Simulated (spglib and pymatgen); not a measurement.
Consider the following.

```cif
data_B6Co22In
_chemical_formula_sum 'In1 Co22 B6'
_space_group_name_H-M_alt 'P 1'
_space_group_IT_number 1
_cell_length_a 7.43820
_cell_length_b 7.43820
_cell_length_c 7.43820
_cell_angle_alpha 60.000
_cell_angle_beta 60.000
_cell_angle_gamma 60.000
loop_
_space_group_symop_operation_xyz
  'x, y, z'
loop_
_atom_site_label
_atom_site_type_symbol
_atom_site_fract_x
_atom_site_fract_y
_atom_site_fract_z
_atom_site_occupancy
In1 In 0.00000 0.00000 0.00000 1
Co1 Co 0.75000 0.75000 0.75000 1
Co2 Co 0.25000 0.25000 0.25000 1
Co3 Co 0.61893 0.61893 0.14321 1
Co4 Co 0.38107 0.38107 0.85679 1
Co5 Co 0.38107 0.85679 0.38107 1
Co6 Co 0.61893 0.14321 0.61893 1
Co7 Co 0.61893 0.61893 0.61893 1
Co8 Co 0.38107 0.38107 0.38107 1
Co9 Co 0.85679 0.38107 0.38107 1
Co10 Co 0.14321 0.61893 0.61893 1
Co11 Co 0.00000 0.00000 0.34616 1
Co12 Co 0.00000 0.00000 0.65384 1
Co13 Co 0.34616 0.65384 0.00000 1
Co14 Co 0.65384 0.34616 0.00000 1
Co15 Co 0.34616 0.00000 0.00000 1
Co16 Co 0.65384 0.00000 0.00000 1
Co17 Co 0.00000 0.34616 0.65384 1
Co18 Co 0.00000 0.65384 0.34616 1
Co19 Co 0.00000 0.34616 0.00000 1
Co20 Co 0.00000 0.65384 0.00000 1
Co21 Co 0.65384 0.00000 0.34616 1
Co22 Co 0.34616 0.00000 0.65384 1
B1 B 0.72300 0.72300 0.27700 1
B2 B 0.27700 0.27700 0.72300 1
B3 B 0.27700 0.72300 0.72300 1
B4 B 0.72300 0.27700 0.27700 1
B5 B 0.72300 0.27700 0.72300 1
B6 B 0.27700 0.72300 0.27700 1
```

Task: Reduce this cell to its standard setting and name the space group.

Result: Cubic, point group m-3m, Pearson symbol cF116; the primitive cell holds 29 atoms. Sites, in one of the equivalent choices of origin:

Space group Fm-3m (No. 225); a = 10.519 Å, b = 10.519 Å, c = 10.519 Å, α = 90.00°, β = 90.00°, γ = 90.00°

| atom | site | symmetry | x | y | z |
|---|---|---|---|---|---|
| In | 4a | m-3m | 0.0000 | 0.0000 | 0.0000 |
| Co | 8c | -43m | 0.2500 | 0.2500 | 0.2500 |
| Co | 32f | .3m | 0.3811 | 0.3811 | 0.3811 |
| Co | 48h | m.m2 | 0.0000 | 0.1731 | 0.1731 |
| B | 24e | 4m.m | 0.0000 | 0.0000 | 0.2770 |

The structure is the DFT-relaxed one (GGA, GGA+U or r2SCAN) of Materials Project entry mp-1194097. Worked out with spglib and pymatgen to 0.01 Å.
